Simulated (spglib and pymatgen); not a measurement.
Simulated powder pattern, Cu Kα, λ = 1.54184 Å (kinematic, ideal powder, no thermal factors, no anomalous dispersion; the 14 strongest lines at most, above 1 %, up to 2θ = 90°):

```
2θ (°)  I/Imax (%)
------  ----------
21.69           14
37.25           73
37.44           33
38.83          100
41.07           19
41.33           68
41.53           30
43.21           31
43.65           22
52.60           31
69.14           11
70.35           13
75.27           11
80.21           11
```

Question: Which structure gives this pattern?
A. Ti2O3, Pnma (No. 62), a = 7.8289 Å, b = 2.8380 Å, c = 8.1451 Å, α = β = γ = 90.00°
B. Ti5Ga4, P6₃/mcm (No. 193), a = b = 7.8341 Å, c = 5.4199 Å, α = β = 90.00°, γ = 120.00°
C. As2Se3, P2₁/c (No. 14), a = 4.4907 Å, b = 10.3767 Å, c = 12.8293 Å, α = γ = 90.00°, β = 110.03°
D. Ti9Se2, Pbam (No. 55), a = 6.8006 Å, b = 15.4046 Å, c = 3.4798 Å, α = β = γ = 90.00°

Answer: D, Ti9Se2, Pbam (No. 55), a = 6.8006 Å, b = 15.4046 Å, c = 3.4798 Å, α = β = γ = 90.00°

Other candidates: Ti2O3, DFT-relaxed, Materials Project mp-1188323; As2Se3, DFT-relaxed, Materials Project mp-909; Ti5Ga4, DFT-relaxed, Materials Project mp-30675.

The structure is the DFT-relaxed one (GGA, GGA+U or r2SCAN) of Materials Project entry mp-619905. Worked out with spglib and pymatgen to 0.01 Å.
